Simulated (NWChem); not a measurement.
CH4ClFOSi; SMILES Cl[SiH](OC)F

```xyz
9

Si     0.2670    -0.0572     0.3814
F      1.7476     0.0924    -0.2850
Cl    -0.5003    -1.8908    -0.1228
O     -0.7587     1.0742    -0.2498
C     -0.6015     2.4759    -0.0743
H      0.4331     0.0709     1.8570
H      0.2755     2.8613    -0.6387
H     -0.4794     2.7539     0.9975
H     -1.5121     2.9773    -0.4579
```
Atoms are numbered in this order, from 1.

Program: NWChem. Structure relaxed at the PBE-D3(BJ)/def2-SVP level. Total energies compare along this basis series because the functional is fixed.

```tsv
level	basis functions	energy (Ha)	highest occupied level (eV)	orbital gap (eV)	dipole (D)	relative time
TPSS/pcseg-1	98	-965.4081	-7.59	7.51	2.76	4
TPSS/aug-pcseg-1	159	-965.4261	-7.58	6.98	2.35	10
TPSS/pcseg-2	214	-965.6206	-7.56	7.33	2.43	20
TPSS/STO-3G	37	-954.0888	-3.35	6.56	3.10	1
TPSS/def2-SVP	98	-965.0774	-7.34	7.78	2.40	3
```

Relative times are rough (shared machine, one core).
